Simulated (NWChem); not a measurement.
System: C2H4F2OSi; SMILES F[Si]1(COC1)F

NWChem input:

```
start job
memory heap 200 mb stack 900 mb global 1100 mb
geometry units angstroms noautosym nocenter noautoz
  F      0.000000     1.281885     1.408459
  Si     0.000000     0.000000     0.428911
  F      0.000000    -1.281885     1.408459
  C     -1.153394     0.000000    -1.047278
  O      0.000000     0.000000    -1.902525
  C      1.153394     0.000000    -1.047278
  H     -1.779104    -0.895359    -1.207600
  H     -1.779104     0.895359    -1.207600
  H      1.779104     0.895359    -1.207600
  H      1.779104    -0.895359    -1.207600
end
basis spherical
  F library def2-svp
  Si library def2-svp
  C library def2-svp
  O library def2-svp
  H library def2-svp
end
dft
  xc pbe0
  iterations 150
end
cosmo
  do_cosmo_smd true
  solvent clbenzen
end
task dft energy
```

Geometry: optimised at PBE0/def2-SVP. Solvent: chlorobenzene.

Level: PBE0/def2-SVP with SMD (1 M gas to 1 M solution), gas-phase geometry. Reactions with the solvent are ignored.

### Question
Give the results of this calculation. (PBE0/def2-SVP, SMD on the gas-phase geometry.) Quantities: solvation free energy (kcal/mol); cavity-dispersion-structure term (kcal/mol); dipole in solution (D).

### Answer
| Item | Value |
|---|---|
| solvation free energy (kcal/mol) | -3.5 |
| cavity-dispersion-structure term (kcal/mol) | 0.1 |
| dipole in solution (D) | 0.43 |
